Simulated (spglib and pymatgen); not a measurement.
Sr(NiGe)₂: tetragonal, a = 4.1552 Å, b = 4.1552 Å, c = 10.3284 Å, α = 90.00°, β = 90.00°, γ = 90.00°.

Task: Give the spacings of the planes (-2 -1 3) and (122) and the angle between them.

Result: d(-2 -1 3) = 1.635 Å, d(122) = 1.749 Å, angle between normals 120.1°; both lie in the zone [-8 7 -3].

Task: Compute d for (321) and (012) and their interplanar angle.

Result: d(321) = 1.145 Å, d(012) = 3.237 Å, angle between normals 60.1°; both lie in the zone [1 -2 1].

Task: Give the spacings of the planes (211) and (1 -2 3) and the angle between them.

Result: d(211) = 1.829 Å, d(1 -2 3) = 1.635 Å, angle between normals 85.2°; both lie in the zone [1 -1 -1].

Structure: Materials Project mp-3207, relaxed with DFT. By spglib and pymatgen, symprec 0.01 Å.
